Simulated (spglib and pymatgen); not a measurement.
Ga₂SeS structure problem

```cif
data_Ga4S2Se2
_chemical_formula_sum 'Ga4 Se2 S2'
_space_group_name_H-M_alt 'P-3m1'
_space_group_IT_number 164
_space_group_name_Hall '-P 3 2"'
_cell_length_a 3.72719
_cell_length_b 3.72719
_cell_length_c 16.27349
_cell_angle_alpha 90.000
_cell_angle_beta 90.000
_cell_angle_gamma 120.000
loop_
_atom_site_label
_atom_site_type_symbol
_atom_site_symmetry_multiplicity
_atom_site_Wyckoff_symbol
_atom_site_fract_x
_atom_site_fract_y
_atom_site_fract_z
_atom_site_occupancy
Ga1 Ga 2 d 0.33333 0.66667 0.32274 1
Ga2 Ga 2 d 0.33333 0.66667 0.17077 1
Se1 Se 2 d 0.66667 0.33333 0.39698 1
S1 S 2 d 0.66667 0.33333 0.10736 1
```

Problem. Compute the powder pattern for neutron radiation (λ = 1.5401 Å).

Solution. Simulated powder pattern, neutron, λ = 1.5401 Å (kinematic, ideal powder, no thermal factors, coherent scattering alone; the 30 strongest lines at most, above 1 %, up to 2θ = 90°):

```csv
2θ (°),d (Å),I/Imax (%),hkl
5.42,16.273,36,(0001)
10.86,8.137,19,(0002)
21.82,4.068,31,(0004)
27.60,3.228,48,(1 0 -1 0)
28.15,3.166,19,(0 1 -1 1)+(1 0 -1 1)
29.74,3.000,15,(0 1 -1 2)+(1 0 -1 2)
32.23,2.774,48,(0 1 -1 3)+(1 0 -1 3)
35.46,2.529,22,(0 1 -1 4)+(1 0 -1 4)
39.27,2.292,21,(0 1 -1 5)+(1 0 -1 5)
43.53,2.077,7.1,(0 1 -1 6)+(1 0 -1 6)
48.18,1.886,100,(1 0 -1 7)+(0 1 -1 7)
48.81,1.864,68,(1 1 -2 0)
50.16,1.817,6.3,(1 1 -2 2)
54.06,1.694,36,(1 1 -2 4)
57.00,1.614,13,(2 0 -2 0)
59.71,1.547,17,(2 0 -2 3)+(0 2 -2 3)
61.77,1.500,8.5,(2 0 -2 4)+(0 2 -2 4)
64.36,1.446,9.1,(2 0 -2 5)+(0 2 -2 5)
69.86,1.345,24,(1 0 -1 11)+(0 1 -1 11)
71.02,1.326,55,(0 2 -2 7)+(2 0 -2 7)
77.84,1.226,9.6,(1 1 -2 10)
78.28,1.220,17,(2 1 -3 0)
78.54,1.217,7.2,(1 2 -3 1)+(2 1 -3 1)
80.62,1.190,22,(1 2 -3 3)+(2 1 -3 3)
82.44,1.169,12,(1 2 -3 4)+(2 1 -3 4)
82.98,1.162,8.9,(0 0 0 14)
84.76,1.142,13,(1 2 -3 5)+(2 1 -3 5)
89.22,1.097,13,(1 1 -2 12)
89.52,1.094,16,(0 1 -1 14)+(1 0 -1 14)
89.84,1.091,18,(0 2 -2 11)+(2 0 -2 11)
```

Structure: Materials Project mp-1224822, relaxed with DFT. Analysis: spglib and pymatgen, 0.01 Å.
